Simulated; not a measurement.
## Input and output of a self-consistent single point for Al (Fm-3m, 1 atom in the cell) (unnamed code)

Computed with PBEsol, PAW files made with PBE (plane waves; the unnamed code).

The input file:

Input for the unnamed code:
```yaml
crystal:
  lattice:
    - [0.000000, 2.031075, 2.031075]
    - [2.031075, 0.000000, 2.031075]
    - [2.031075, 2.031075, 0.000000]
  atoms:
    - { symbol: Al, position: [0.000000, 0.000000, 0.000000] }
basis:
  ecutwfc: 30.9 Ry
kpoints:
  mp_grid: { grid: [14, 14, 14] }
hamiltonian:
  xc: pbesol
  pseudopotentials: { paw: { folder: ./paw }, kind: paw }
scf:
  occupations: { method: gaussian, width: 0.0073 Ry }
output:
  forces: true
  eigenvalues: true
  stress: true
```

Output, abridged:

```
WARN dft: RAYON_NUM_THREADS=1 ignored (pool sized by the plan → 1); use --threads N
Pseudopotentials: kind: paw
Pseudopotential: Al, paw, valence charge 3
Crystal: 1 atoms, lattice volume = 16.757 Å³
Basis set: ecut = 420.4159175005146 eV, 331 PW (Γ), exchange–correlation on 40×40×40 points (8 copies of the dense FFT grid, shifted against one another)
Bands: 6, of which v1, the nominal top of the filled ones, is band 2 counted from 1 (1 counted from 0)
Symmetry: 48 space group operations
Space group: Fm-3m (ITA 225), of the structure as read, at distance tolerance 2.6e-5 Å
k-points: 104 of 2744
PAW frozen core: Al, regenerated for the run's functional, and the local potential with it
Initial density: superposition of atomic densities (chi_scale 0.1, normalization cell)
Initial wavefunctions: pseudopotential atomic-orbital guess
Eigensolver: davidson
Functional: x = pbesol(κ = 0.804, μ = 0.12345679012345678), c = pbesol(β = 0.046)
SCF iter   1: F=—  HF=-524.584452 eV  |F-HF|=—  |Δ(HF+E_count)|=         —  Δρ=2.25e-2  dr2=9.19e-2  ethr=3.10e-3  ⟨swp⟩=4.3  Hψ=5261  notcnv=0
all-band conjugate gradients solve this SCF's bands
preconditioner: auto → none
SCF iter   2: F=—  HF=-524.550072 eV  |F-HF|=—  |Δ(HF+E_count)|=   3.44e-2  Δρ=1.07e-2  dr2=2.05e-2  ethr=3.06e-3  ⟨swp⟩=1.0  Hψ=1456  notcnv=0  defer=1
SCF iter   3: F=—  HF=-524.537088 eV  |F-HF|=—  |Δ(HF+E_count)|=   1.30e-2  Δρ=2.15e-4  dr2=7.80e-6  ethr=6.85e-4  ⟨swp⟩=1.3  Hψ=610  notcnv=0  defer=42
SCF iter   4: F=—  HF=-524.537086 eV  |F-HF|=—  |Δ(HF+E_count)|=   2.68e-6  Δρ=1.97e-5  dr2=6.62e-8  ethr=3.33e-9  ⟨swp⟩=7.4  Hψ=3758  notcnv=0
SCF iter   5: F=-524.537086 eV  HF=-524.537086 eV  |F-HF|=3.15e-11  |Δ(HF+E_count)|=   5.94e-8  Δρ=2.19e-6  dr2=3.15e-10  ethr=2.21e-9  ⟨swp⟩=1.5  Hψ=1623  notcnv=0
SCF 1 converged in 5 iterations: F = -524.537086 eV  dr2 = 3.15e-10
SCF converged after 5 iterations
Stability not checked: this state was not tested for a lower state beside it, because too few of the mixer's solves of this state at the end of the SCF gave a …
Free energy (F): -524.537086 eV
Harris-Foulkes:  -524.537086 eV  (|F-HF|=3.15e-11)
Internal energy: -524.534509 eV  (E = F + TS)
E sigma→0 (E₀):  -524.535797 eV
Entropy (-TS):   -0.002577 eV (-2.577 meV/atom)
Fermi energy:    7.683405 eV
--- Per-component energies (eV) ---
  E_band       = 10.027051
  E_kinetic    = 22.323230
  E_local      = 10.142648  (includes V_loc(G=0)·N_el)
  E_nonlocal   = 9.997108
  E_hartree    = 0.096470
  E_xc         = -37.298561
  E_vxc        = -29.211072  (∫ρ·V_xc dr)
  E_paw        = -456.677963  (= ΣΔE_a)
  E_vpaw       = -3.417810  (= ΣTr[D̂ρ^β])
  E_aug_tail   = -0.000002  (compensation charges beyond the density's cutoff)
  E_ewald      = -73.136577
  E_core_change = 0.019139  (= ΣΔE_core)
  E_smearing   = -0.002577  (= −TS)
  E_closure    = -0.000000  (closes the sum)
  Σ components = -524.537086   (vs F -524.537086, Δ=0.00e0)
--- Forces (eV/Å), atoms counted from 1 ---
  atom   1  Al    -0.00000000    -0.00000000     0.00000000
  max |Σ_I F_I| component: 8.22e-33 eV/Å
--- Stress (GPa, compression-positive) ---
       -2.894777      -0.000000      -0.000000
       -0.000000      -2.894777       0.000000
       -0.000000       0.000000      -2.894777
  P = ⅓ Tr σ = -2.8948 GPa (-28.948 kbar)
  The stress holds the Pulay correction. Without it, at fixed plane waves, as pw.x and ABINIT print it: P = -2.9222 GPa
--- Band table (eV; the first three rows and the last of 104) ---
  k-point 0: bands = ["-3.2981", "20.1467", "20.1467", "20.1467", "21.5892", "21.5892"]
  k-point 1: bands = ["-3.1610", "18.0518", "19.6940", "19.6940", "22.2487", "22.2487"]
  k-point 2: bands = ["-2.7505", "15.2123", "19.0699", "19.0699", "22.1985", "23.3378"]
  k-point 103: bands = ["6.3474", "7.5227", "7.6164", "9.0948", "21.6318", "23.0227"]
```

The run converged in 5 iterations.

The starting cell has typed, rounded lattice constants, without a prior relaxation at this level. Its lattice was rescaled by up to half a per cent. The unnamed code's pressure includes its estimate of the finite-basis (Pulay) stress.
